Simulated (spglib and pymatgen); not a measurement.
# CaP$_{2}$H$_{2}$O$_{7}$ in C2/c

```cif
data_H8Ca4O28P8
_chemical_formula_sum 'Ca4 H8 P8 O28'
_space_group_name_H-M_alt 'C2/c'
_space_group_IT_number 15
_space_group_name_Hall '-C 2yc'
_cell_length_a 7.49472
_cell_length_b 8.13590
_cell_length_c 9.90188
_cell_angle_alpha 90.000
_cell_angle_beta 100.721
_cell_angle_gamma 90.000
loop_
_atom_site_label
_atom_site_type_symbol
_atom_site_symmetry_multiplicity
_atom_site_Wyckoff_symbol
_atom_site_fract_x
_atom_site_fract_y
_atom_site_fract_z
_atom_site_occupancy
Ca1 Ca 4 a 0.00000 0.00000 0.00000 1
H1 H 8 f 0.28646 0.20730 0.34815 1
P1 P 8 f 0.16279 0.38604 0.19039 1
O1 O 8 f 0.24740 0.02267 0.37679 1
O2 O 8 f 0.30313 0.32927 0.32510 1
O3 O 8 f 0.09146 0.24042 0.10489 1
O4 O 4 e 0.00000 0.47617 0.25000 1
```

Q: Do the factor-group analysis of the Γ-point phonons.

A: Point group 2/m, 24 atoms in the primitive cell, 72 modes. Γ = 16Ag + 17Bg + 19Au + 20Bu. Acoustic: Au + 2Bu. IR active: 18Au + 18Bu. Raman active: 16Ag + 17Bg. Silent: none. (Labels as in phonopy's character tables, standard setting.)

Q: Can this crystal be polar, piezoelectric or chiral, and how many independent tensor components has it?

A: 
* **Point group**: 2/m
* **Centre of inversion**: yes
* **Chiral (Sohncke) group**: no
* **Spontaneous polarisation**: forbidden
* **Dielectric tensor**: 4 independent; non-zero ε11, ε22, ε33, ε13
* **Piezoelectric tensor**: all zero
* **Elastic tensor**: 13 independent; non-zero C11, C12, C13, C15, C22, C23, C25, C33, C35, C44, C46, C55, C66

(Cartesian frame: b along y, a along x; Voigt indices.)

The structure is the DFT-relaxed one (GGA, GGA+U or r2SCAN) of Materials Project entry mp-643898. Analysis: spglib and pymatgen, 0.01 Å.
